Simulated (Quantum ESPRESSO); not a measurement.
Output of a Quantum ESPRESSO run (abridged):

```
     Message from routine setup:
     using ibrav=0 with symmetry is DISCOURAGED, use correct ibrav instead
     G-vector sticks info
     --------------------
     sticks:   dense  smooth     PW     G-vecs:    dense   smooth      PW
     Sum        1005     505    145               159111    56311    9251

     bravais-lattice index     =            0
     lattice parameter (alat)  =       5.9505  a.u.
     unit-cell volume          =    1380.6568 (a.u.)^3
     number of atoms/cell      =            8
     number of atomic types    =            2
     number of electrons       =        72.00
     number of Kohn-Sham states=           43
     kinetic-energy cutoff     =      45.0000  Ry
     charge density cutoff     =     360.0000  Ry
     scf convergence threshold =      1.0E-09
     mixing beta               =       0.4000
     number of iterations used =            8  plain     mixing
     Exchange-correlation= SLA  PW   PBE  PBE
                           (   1   4   3   4   0   0   0)

     crystal axes: (cart. coord. in units of alat)
               a(1) = (   1.000000   0.000000   0.000000 )
               a(2) = (  -1.000000   1.000000   0.000000 )
               a(3) = (   0.000000   0.000000   6.552808 )

     reciprocal axes: (cart. coord. in units 2 pi/alat)
               b(1) = (  1.000000  1.000000 -0.000000 )
               b(2) = (  0.000000  1.000000  0.000000 )
               b(3) = (  0.000000 -0.000000  0.152606 )

     ./N.pbe-n-radius_5.UPF
     Pseudo is Ultrasoft + core correction, Zval =  5.0
     Using radial grid of 1085 points,  4 beta functions with:
     Q(r) pseudized with 0 coefficients

     ./Ta_pbe_v1.uspp.F.UPF
     Pseudo is Ultrasoft + core correction, Zval = 13.0
     Using radial grid of  921 points,  7 beta functions with:
     Q(r) pseudized with  6 coefficients,  rinner =    1.300   1.300   1.300
                                                       1.300   1.300   1.300
                                                       1.300

     atomic species   valence    mass     pseudopotential
     N                 5.00    14.00700     N ( 1.00)
     Ta               13.00   180.94790     Ta( 1.00)

     16 Sym. Ops., with inversion, found ( 8 have fractional translation)

   Cartesian axes

     site n.     atom                  positions (alat units)
         1        N      tau(   1) = (   0.0000000   0.0000000   2.9252782  )
         2        N      tau(   2) = (  -0.5000000   0.5000000   2.2230269  )
         3        N      tau(   3) = (   0.0000000   0.0000000   4.3297807  )
         4        N      tau(   4) = (  -0.5000000   0.5000000   3.6275295  )
         5        Ta     tau(   5) = (  -0.5000000   0.5000000   2.9252782  )
         6        Ta     tau(   6) = (   0.0000000   0.0000000   2.2230269  )
         7        Ta     tau(   7) = (  -0.5000000   0.5000000   4.3297807  )
         8        Ta     tau(   8) = (   0.0000000   0.0000000   3.6275295  )

     number of k points=    15  Marzari-Vanderbilt smearing, width (Ry)=  0.0073
                       cart. coord. in units 2pi/alat
        k(    1) = (   0.0000000   0.0000000   0.0000000), wk =   0.0246914
        k(    2) = (   0.0000000   0.1111111   0.0000000), wk =   0.0987654
        k(    3) = (   0.0000000   0.2222222   0.0000000), wk =   0.0987654
   [... 12 lines left out ...]

     Dense  grid:   159111 G-vectors     FFT dimensions: (  36,  54, 240)

     Smooth grid:    56311 G-vectors     FFT dimensions: (  25,  36, 180)

     Initial potential from superposition of free atoms

     starting charge      71.9955, renormalised to      72.0000

     negative rho (up, down):  3.790E-01 0.000E+00

     Self-consistent Calculation

     iteration #  1     ecut=    45.00 Ry     beta= 0.40
     Davidson diagonalization with overlap
     ethr =  1.00E-02,  avg # of iterations =  2.0

     negative rho (up, down):  3.860E-01 0.000E+00

     total energy              =    -647.43068073 Ry
     estimated scf accuracy    <       3.23272739 Ry

     iteration #  2     ecut=    45.00 Ry     beta= 0.40
     Davidson diagonalization with overlap
     ethr =  4.49E-03,  avg # of iterations =  6.7

     negative rho (up, down):  3.872E-01 0.000E+00

     total energy              =    -645.67473893 Ry
     estimated scf accuracy    <      31.98044305 Ry

     iteration #  3     ecut=    45.00 Ry     beta= 0.40
     Davidson diagonalization with overlap
     ethr =  4.49E-03,  avg # of iterations =  6.2

     negative rho (up, down):  3.902E-01 0.000E+00

     total energy              =    -648.31510099 Ry
     estimated scf accuracy    <       5.46451658 Ry

   [... 12 blocks of this kind left out ...]

     iteration # 16     ecut=    45.00 Ry     beta= 0.40
     Davidson diagonalization with overlap
     ethr =  8.79E-12,  avg # of iterations =  3.3

     negative rho (up, down):  3.993E-01 0.000E+00

     total energy              =    -648.63564332 Ry
     estimated scf accuracy    <          1.3E-09 Ry

     iteration # 17     ecut=    45.00 Ry     beta= 0.40
     Davidson diagonalization with overlap
     ethr =  1.80E-12,  avg # of iterations =  4.5

     negative rho (up, down):  3.993E-01 0.000E+00

     End of self-consistent calculation

          k = 0.0000 0.0000 0.0000 (  7019 PWs)   bands (ev):

   -62.5918 -62.5914 -62.4606 -62.4283 -29.3166 -29.2228 -29.0070 -28.9725
   -28.9725 -28.9189 -28.9189 -28.8384 -28.8384 -28.7723 -28.7609 -28.7609
   -11.2285 -10.4689  -9.7681  -9.6080  -0.3964   0.0074   1.6888   2.1019
     2.2356   2.2356   2.4039   2.4039   2.4362   2.9551   3.2313   3.2313
     3.5969   3.5969   4.0016   4.8170   6.0085   6.0085   6.1886   7.3051
     7.3323   7.5853   7.5853

          k = 0.0000 0.1111 0.0000 (  7037 PWs)   bands (ev):

   -62.5898 -62.5894 -62.4580 -62.4276 -29.3028 -29.2346 -29.0658 -29.0057
   -28.9608 -28.9170 -28.9111 -28.9022 -28.8349 -28.7982 -28.7612 -28.7546
   -11.0539 -10.3205  -9.6190  -9.4569  -0.5034  -0.1312   1.0996   1.3426
     1.7722   1.8153   1.9402   2.0073   2.4657   2.4880   2.7548   2.9703
     3.4051   3.9935   4.7776   5.4216   5.9166   6.0061   6.3179   7.4813
     7.4977   7.5292   8.3189

   [... 13 blocks of this kind left out ...]

     the Fermi energy is     6.9367 ev

!    total energy              =    -648.63564332 Ry
     estimated scf accuracy    <          3.6E-11 Ry
     smearing contrib. (-TS)   =      -0.00016358 Ry
     internal energy E=F+TS    =    -648.63547974 Ry

     The total energy is F=E-TS. E is the sum of the following terms:
     one-electron contribution =   -4040.21971914 Ry
     hartree contribution      =    2030.24224482 Ry
     xc contribution           =    -190.67703176 Ry
     ewald contribution        =    1552.01902634 Ry

     convergence has been achieved in  17 iterations

     negative rho (up, down):  3.993E-01 0.000E+00

     Forces acting on atoms (cartesian axes, Ry/au):

     atom    1 type  1   force =     0.00000000    0.00000000   -0.03769946
     atom    2 type  1   force =     0.00000000    0.00000000   -0.04484328
     atom    3 type  1   force =     0.00000000    0.00000000    0.04484328
     atom    4 type  1   force =     0.00000000    0.00000000    0.03769946
     atom    5 type  2   force =     0.00000000    0.00000000   -0.03017553
     atom    6 type  2   force =     0.00000000    0.00000000    0.08671507
     atom    7 type  2   force =     0.00000000    0.00000000   -0.08671507
     atom    8 type  2   force =     0.00000000    0.00000000    0.03017553

     Total force =     0.154028     Total SCF correction =     0.000019

     negative rho (up, down):  3.993E-01 0.000E+00
          total   stress  (Ry/bohr**3)                   (kbar)     P=      -75.01
  -0.00066475  -0.00000000   0.00000000          -97.79       -0.00        0.00
  -0.00000000  -0.00066475   0.00000000           -0.00      -97.79        0.00
   0.00000000   0.00000000  -0.00020029            0.00        0.00      -29.46

   JOB DONE.
```

What input produced this log?

Other spellings and defaults could give the same log, and not every line can be read from it. The input that was run (DFT, PBE, plane waves, SSSP 1.1.2 efficiency (PBE) pseudopotentials):

```fortran
&CONTROL
  calculation = 'scf'
  prefix = 'TaN'
  outdir = './work'
  pseudo_dir = './'
  tprnfor = .true.
  tstress = .true.
/
&SYSTEM
  ibrav = 0
  nat = 8
  ntyp = 2
  ecutwfc = 45
  ecutrho = 360
  occupations = 'smearing'
  smearing = 'marzari-vanderbilt'
  degauss = 0.0073499
/
&ELECTRONS
  conv_thr = 1.0d-9
  mixing_beta = 0.4
/
ATOMIC_SPECIES
N     14.0070  N.pbe-n-radius_5.UPF
Ta   180.9479  Ta_pbe_v1.uspp.F.UPF
ATOMIC_POSITIONS {crystal}
N     0.0000000000    0.0000000000    0.4464160000
N     0.0000000000    0.5000000000    0.3392480000
N     0.0000000000    0.0000000000    0.6607520000
N     0.0000000000    0.5000000000    0.5535840000
Ta    0.0000000000    0.5000000000    0.4464160000
Ta    0.0000000000    0.0000000000    0.3392480000
Ta    0.0000000000    0.5000000000    0.6607520000
Ta    0.0000000000    0.0000000000    0.5535840000
K_POINTS {automatic}
9 9 1  0 0 0
CELL_PARAMETERS {angstrom}
   3.1488640000     0.0000000000     0.0000000000
  -3.1488640000     3.1488640000     0.0000000000
   0.0000000000     0.0000000000    20.6339000000
```

The starting cell comes from a database of computed structures (which also holds hypothetical and non-ambient phases and stackings), without a prior relaxation at this level. The slab is cut from that crystal, and its faces are unrelaxed. Its lattice was rescaled in the plane by a random factor within 2.5 % of one. Spin polarisation is off. Forces in this geometry exceed 1 eV/Å.
